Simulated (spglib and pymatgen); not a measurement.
DyNiP in P6₃/mmc

Space group P6₃/mmc (No. 194); a = b = 3.873 Å, c = 15.419 Å, α = β = 90.00°, γ = 120.00°

```tsv
atom	site	symmetry	x	y	z
Dy	2a	-3m.	0.0000	0.0000	0.0000
Dy	2b	-6m2	0.0000	0.0000	0.2500
Ni	4f	3m.	0.3333	0.6667	0.1282
P	4f	3m.	0.6667	0.3333	0.1231
```

### Question
How many optical modes are there at Γ, of which symmetry, and which show in IR and Raman spectra?

### Answer
Point group 6/mmm, 12 atoms in the primitive cell, 36 modes. Γ = 2A1g + 3B1g + 2E1g + 3E2g + 4A2u + 3B2u + 4E1u + 3E2u. Acoustic: A2u + E1u. IR active: 3A2u + 3E1u. Raman active: 2A1g + 2E1g + 3E2g. Silent: 3B1g + 3B2u + 3E2u. (Labels as in phonopy's character tables, standard setting.)

Structure: Materials Project mp-1102152, relaxed with DFT. Analysis: spglib and pymatgen, 0.01 Å.
